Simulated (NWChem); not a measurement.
System: CH6ClGeN; SMILES [CH2]([GeH2][Cl])N

```xyz
10

N     -0.3239    -2.7075    -0.0066
C     -0.9013    -1.3790     0.0076
Ge     0.4656     0.0384     0.0011
Cl    -0.4309     2.0227    -0.0022
H      0.2437    -2.8731    -0.8345
H      0.2596    -2.8837     0.8080
H     -1.5414    -1.2556     0.8951
H     -1.5610    -1.2446    -0.8638
H      1.3458    -0.0687    -1.2615
H      1.3534    -0.0608     1.2590
```
Atoms are numbered in this order, from 1.

Results from NWChem. Medium grid unless said otherwise, to which SCAN and Minnesota functionals are sensitive. All runs use the structure optimised with PBE0/def2-SVP. Hybrids' shares of exact exchange are those that their runs print; pure functionals count as 0. The functionals differ in more than this share.

```
row                                   share of exact exchange  orbital gap (eV)
------------------------------------  -----------------------  ----------------
PBE/def2-SVP                                             0.00              4.58
LDA (Slater exchange, VWN5)/def2-SVP                     0.00              4.42
B3LYP/def2-SVP                                           0.20              6.34
B97-2/def2-SVP                                           0.21              6.56
BHandHLYP/def2-SVP                                       0.50              9.02
M05-2X/def2-SVP                                          0.56          withheld
```

Question: Fit a straight line of the last column on the one before it, predict the withheld value, and compare with the run.

Answer: 
1. Means of the 5 shown rows: x = 0.182, y = 6.184. Slope Σ(x − x̄)(y − ȳ)/Σ(x − x̄)² = 1.528/0.1685 = 9.070; intercept 4.533.
2. The shown rows scatter about the line by 0.080 (root mean square); the largest residual is +0.12, at B97-2/def2-SVP.
3. At x = 0.56 (M05-2X/def2-SVP; beyond the shown range) the line gives 9.61.
4. The run gives 9.09, -0.52 from the line, 6.5 times the scatter.
